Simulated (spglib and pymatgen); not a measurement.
## LuSeClO3 structure problem

This cell was written in a non-standard basis with a shifted origin.

```
LuSeClO3
1.0
   -7.23855     6.86237     0.00000
    0.00000     0.00000     8.71198
    7.23855     0.00000     8.71198
Cl Lu O Se
4 4 12 4
Direct
  0.03606   0.06300   0.76287
  0.03606   0.69412   0.26287
  0.53606   0.43394   0.89193
  0.53606   0.06506   0.39193
  0.53606   0.87470   0.72751
  0.03606   0.17492   0.92729
  0.03606   0.25336   0.42729
  0.53606   0.95314   0.22751
  0.03606   0.23697   0.07820
  0.85656   0.56448   0.00921
  0.71556   0.56358   0.14559
  0.35656   0.92258   0.78659
  0.85656   0.69996   0.50921
  0.21556   0.34096   0.86821
  0.35656   0.78710   0.28659
  0.21556   0.20548   0.36821
  0.53606   0.89109   0.07660
  0.71556   0.42810   0.64559
  0.03606   0.88949   0.57820
  0.53606   0.23857   0.57660
  0.03606   0.73981   0.53605
  0.53606   0.38825   0.61875
  0.03606   0.47095   0.03605
  0.53606   0.65711   0.11875
```

**Question.** What is the symmetry of this crystal? Give space group, standard cell and sites.

**Answer.** Orthorhombic, point group mmm, Pearson symbol oP24; the primitive cell holds 24 atoms. Sites, in one of the equivalent choices of origin:

Space group Pnma (No. 62); a = 7.2386 Å, b = 6.8624 Å, c = 8.7120 Å, α = β = γ = 90.00°

| atom | site | symmetry | x | y | z |
|---|---|---|---|---|---|
| Lu | 4c | .m. | 0.0999 | 0.2500 | 0.4608 |
| Se | 4c | .m. | 0.2087 | 0.2500 | 0.8656 |
| Cl | 4c | .m. | 0.4355 | 0.2500 | 0.3156 |
| O | 8d | 1 | 0.1387 | 0.5705 | 0.4323 |
| O | 4c | .m. | 0.2492 | 0.7500 | 0.1737 |

Structure: Materials Project mp-23096, relaxed with DFT. By spglib and pymatgen, symprec 0.01 Å.
